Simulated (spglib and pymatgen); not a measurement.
Simulated powder pattern, Co Kα, λ = 1.79026 Å (kinematic, ideal powder, no thermal factors, no anomalous dispersion; the 14 strongest lines at most, above 1 %, up to 2θ = 90°):

```csv
2θ (°),I/Imax (%)
21.18,6.3
30.14,24
37.13,3.9
43.14,47
48.54,64
53.52,100
62.65,3.6
66.93,1.7
71.08,5.2
83.02,13
86.91,51
```

Problem. Which structure gives this pattern?
A) V6GaSb, Pm-3 (No. 200), a = b = c = 4.8697 Å, α = β = γ = 90.00°
B) Al4GaSb5, Imm2 (No. 44), a = 4.4098 Å, b = 22.0245 Å, c = 6.2249 Å, α = β = γ = 90.00°
C) K2GaSb2, Pnma (No. 62), a = 15.1460 Å, b = 10.4078 Å, c = 9.2097 Å, α = β = γ = 90.00°
D) Na2(GaSb)3, Pnma (No. 62), a = 26.9343 Å, b = 4.3082 Å, c = 7.2564 Å, α = β = γ = 90.00°

Solution. A, V6GaSb, Pm-3 (No. 200), a = b = c = 4.8697 Å, α = β = γ = 90.00°

Other candidates: Na2(GaSb)3, DFT-relaxed, Materials Project mp-28413; K2GaSb2, DFT-relaxed, Materials Project mp-30077; Al4GaSb5, DFT-relaxed, Materials Project mp-1228691.

Coordinates from mp-1216450 of the Materials Project (computed, not measured). Analysis: spglib and pymatgen, 0.01 Å.
